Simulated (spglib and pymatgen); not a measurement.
## SmCo₃B₂ in P6/mmm

Space group P6/mmm (No. 191); a = 5.0893 Å, b = 5.0893 Å, c = 2.9317 Å, α = 90.00°, β = 90.00°, γ = 120.00°

```
atom  site  symmetry       x       y       z
----  ----  --------  ------  ------  ------
Sm      1a     6/mmm  0.0000  0.0000  0.0000
Co      3g       mmm  0.5000  0.5000  0.5000
B       2c      -6m2  0.3333  0.6667  0.0000
```

**Question.** List all atoms of the conventional cell.

**Answer.** 6 atoms, in fractional coordinates:

```tsv
atom	x	y	z
Sm	0.0000	0.0000	0.0000
Co	0.0000	0.5000	0.5000
Co	0.5000	0.0000	0.5000
Co	0.5000	0.5000	0.5000
B	0.3333	0.6667	0.0000
B	0.6667	0.3333	0.0000
```

Structure: Materials Project mp-5410, relaxed with DFT. Analysis: spglib and pymatgen, 0.01 Å.
